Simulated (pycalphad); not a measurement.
Computed with pycalphad from the COST 507 light-alloy database (1999), at 1 atm. The database dates from 1999; later assessments differ in places, in temperatures and in the compounds included. Kinetics are ignored, which matters at the lower temperatures.

Q: How does the equilibrium phase assembly of Al-0.91Mn-2.55Fe (at.%) change on cooling from 1850 K to 500 K?

A: 
| T (K) | phases above | phases below |
|---|---|---|
| 1074.2 | LIQUID | AL13FE4 + LIQUID |
| 964.6 | AL13FE4 + LIQUID | AL13FE4 + AL6MN + LIQUID |
| 927.5 | AL13FE4 + AL6MN + LIQUID | AL13FE4 + AL6MN + FCC_A1 |
Changes were sought between steps of 75 K, so a narrower field can be missed.

Database names, with the compositions (at.%) that they take in these runs: AL13FE4: Al 76 Fe 21-23 Mn 1-3; AL6MN: Al 86 Fe 7-10 Mn 4-7. FCC_A1 is fcc.
